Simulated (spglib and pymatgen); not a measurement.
## AgAuO2: one structure

```cif
data_Ag2Au2O4
_chemical_formula_sum 'Ag2 Au2 O4'
_space_group_name_H-M_alt 'Pmna'
_space_group_IT_number 53
_space_group_name_Hall '-P 2ac 2'
_cell_length_a 5.42084
_cell_length_b 5.34289
_cell_length_c 4.06996
_cell_angle_alpha 90.000
_cell_angle_beta 90.000
_cell_angle_gamma 90.000
loop_
_space_group_symop_operation_xyz
  'x, y, z'
  '-x, -y, -z'
  '-x+1/2, -y, z+1/2'
  'x+1/2, y, -z+1/2'
  'x, -y, -z'
  '-x, y, z'
  '-x+1/2, y, -z+1/2'
  'x+1/2, -y, z+1/2'
loop_
_atom_site_label
_atom_site_type_symbol
_atom_site_symmetry_multiplicity
_atom_site_Wyckoff_symbol
_atom_site_fract_x
_atom_site_fract_y
_atom_site_fract_z
_atom_site_occupancy
Ag1 Ag 2 b 0.00000 0.00000 0.50000 1
Au1 Au 2 d 0.50000 0.50000 0.50000 1
O1 O 4 g 0.25000 0.70261 0.25000 1
```

Problem. Compute the powder pattern for Cu Kα radiation (λ = 1.54184 Å).

Solution. Simulated powder pattern, Cu Kα, λ = 1.54184 Å (kinematic, ideal powder, no thermal factors, no anomalous dispersion; the 30 strongest lines at most, above 1 %, up to 2θ = 90°):

```json
[
 {"2θ (°)": "16.59", "d (Å)": "5.343", "I/Imax (%)": "11", "hkl": "(010)"},
 {"2θ (°)": "27.40", "d (Å)": "3.255", "I/Imax (%)": "5.5", "hkl": "(101)"},
 {"2θ (°)": "32.20", "d (Å)": "2.780", "I/Imax (%)": "100", "hkl": "(111)"},
 {"2θ (°)": "33.05", "d (Å)": "2.710", "I/Imax (%)": "19", "hkl": "(200)"},
 {"2θ (°)": "33.55", "d (Å)": "2.671", "I/Imax (%)": "19", "hkl": "(020)"},
 {"2θ (°)": "37.20", "d (Å)": "2.417", "I/Imax (%)": "2.1", "hkl": "(210)"},
 {"2θ (°)": "43.84", "d (Å)": "2.065", "I/Imax (%)": "3.4", "hkl": "(121)"},
 {"2θ (°)": "44.52", "d (Å)": "2.035", "I/Imax (%)": "8.3", "hkl": "(002)"},
 {"2θ (°)": "47.81", "d (Å)": "1.903", "I/Imax (%)": "19", "hkl": "(220)"},
 {"2θ (°)": "47.83", "d (Å)": "1.902", "I/Imax (%)": "1.1", "hkl": "(012)"},
 {"2θ (°)": "56.55", "d (Å)": "1.627", "I/Imax (%)": "12", "hkl": "(202)"},
 {"2θ (°)": "56.88", "d (Å)": "1.619", "I/Imax (%)": "11", "hkl": "(022)"},
 {"2θ (°)": "58.50", "d (Å)": "1.578", "I/Imax (%)": "18", "hkl": "(311)"},
 {"2θ (°)": "59.13", "d (Å)": "1.562", "I/Imax (%)": "17", "hkl": "(131)"},
 {"2θ (°)": "59.37", "d (Å)": "1.557", "I/Imax (%)": "1.8", "hkl": "(212)"},
 {"2θ (°)": "66.57", "d (Å)": "1.405", "I/Imax (%)": "1.1", "hkl": "(321)"},
 {"2θ (°)": "67.38", "d (Å)": "1.390", "I/Imax (%)": "10", "hkl": "(222)"},
 {"2θ (°)": "69.34", "d (Å)": "1.355", "I/Imax (%)": "3.2", "hkl": "(400)"},
 {"2θ (°)": "70.50", "d (Å)": "1.336", "I/Imax (%)": "2.7", "hkl": "(040)"},
 {"2θ (°)": "74.21", "d (Å)": "1.278", "I/Imax (%)": "9.0", "hkl": "(113)"},
 {"2θ (°)": "79.08", "d (Å)": "1.211", "I/Imax (%)": "7.6", "hkl": "(331)"},
 {"2θ (°)": "79.27", "d (Å)": "1.209", "I/Imax (%)": "3.3", "hkl": "(420)"},
 {"2θ (°)": "80.10", "d (Å)": "1.198", "I/Imax (%)": "3.5", "hkl": "(240)"},
 {"2θ (°)": "86.23", "d (Å)": "1.128", "I/Imax (%)": "2.7", "hkl": "(402)"},
 {"2θ (°)": "87.32", "d (Å)": "1.117", "I/Imax (%)": "2.9", "hkl": "(042)"}
]
```

Structure: Materials Project mp-996980, relaxed with DFT. (spglib and pymatgen; tolerance 0.01 Å.)
